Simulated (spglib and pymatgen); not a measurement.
Space group C2/m (No. 12); a = 10.3288 Å, b = 3.4724 Å, c = 5.6844 Å, α = 90.00°, β = 105.08°, γ = 90.00°

| atom | site | symmetry | x | y | z |
|---|---|---|---|---|---|
| Sm | 4i | m | 0.3990 | 0.0000 | 0.1816 |
| Cr | 4i | m | 0.1591 | 0.0000 | 0.3978 |
| C | 4i | m | 0.2054 | 0.5000 | 0.2847 |
| C | 2c | 2/m | 0.5000 | 0.5000 | 0.5000 |

Problem. List the strongest reflections for Co Kα radiation (λ = 1.79026 Å).

Solution. Simulated powder pattern, Co Kα, λ = 1.79026 Å (kinematic, ideal powder, no thermal factors, no anomalous dispersion; the 30 strongest lines at most, above 1 %, up to 2θ = 90°):

```csv
2θ (°),d (Å),I/Imax (%),hkl
24.10,4.287,18,(-2 0 1)
31.58,3.290,43,(201)
31.68,3.279,41,(110)
38.07,2.744,12,(002)
38.40,2.722,52,(-2 0 2)
38.50,2.715,100,(111)
41.41,2.532,26,(-4 0 1)
42.08,2.493,28,(400)
44.39,2.370,84,(-3 1 1)
48.04,2.199,26,(-1 1 2)
48.56,2.177,15,(202)
51.45,2.062,10.0,(311)
52.57,2.021,5.7,(112)
58.58,1.830,7.6,(003)
62.07,1.736,19,(020)
62.33,1.730,21,(510)
65.30,1.659,29,(312)+(-1 1 3)
67.05,1.621,10.0,(-6 0 2)
67.64,1.608,6.6,(-3 1 3)
68.56,1.589,5.8,(203)
71.32,1.535,9.5,(221)
74.01,1.487,7.6,(601)
75.40,1.464,15,(-2 2 2)
77.39,1.432,8.3,(-4 2 1)
77.64,1.428,16,(-5 1 3)
77.84,1.425,9.6,(420)
82.47,1.358,6.8,(-7 1 1)
82.52,1.357,6.2,(222)
84.30,1.334,5.7,(512)
85.52,1.318,8.7,(-7 1 2)
```

Structure: Materials Project mp-1078035, relaxed with DFT. By spglib and pymatgen, symprec 0.01 Å.
